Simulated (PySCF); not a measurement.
Gas-phase reaction: 2 MgCl2 + 2 H2 + Br2 → 2 MgBr + 4 HCl

Method: PySCF energies plus ideal-gas RRHO corrections (1 bar). Table values come from the NASA 1993 polynomials. † marks an energy on the PBE0/def2-TZVP geometry and frequencies; other levels use their own. CCSD(T) freezes the core. 6-31G* has spherical d functions here. Open shells (unrestricted): MgBr (multiplicity 2); the rest are closed-shell singlets. For Mg the outer core is correlated in a valence basis, which is rough. Br: all electrons, no relativistic terms. For this reaction the table lies outside the span of B3LYP, CCSD(T), M06-2X, MP2, PBE0, r2SCAN, ωB97M-V, ωB97X-V in their largest bases here; which side is off was not settled. CCSD(T) isn't extrapolated to the basis-set limit; its ΔH°(298 K) is 343.1 kJ in def2-SVP and 338.0 kJ in def2-TZVPP. The harmonic model lacks anharmonicity and excited electronic states, which grow with temperature; levels with a mode under 35 cm⁻¹ are left out. Soft modes under 120 cm⁻¹ make the harmonic entropy rough for MgCl2. The table's entry may be an old estimate for MgCl2, MgBr (not checked at source).

```csv
level,"ΔH°(298 K), kJ",minus table,"ΔG°(1600 K), kJ"
table,314.1,-,63.0
CCSD(T)/def2-TZVPP†,338.0,23.9,69.7
HF/6-31G*,305.9,-8.2,33.8
HF/def2-TZVP†,270.5,-43.6,2.1
PBE/def2-SVP,382.2,68.1,115.3
PBE/def2-TZVP†,350.1,36.0,81.8
PBE0/def2-QZVP†,338.1,24.0,69.8
r2SCAN/def2-TZVP†,366.8,52.7,98.5
ωB97M-V/def2-TZVP†,387.5,73.4,119.2
```
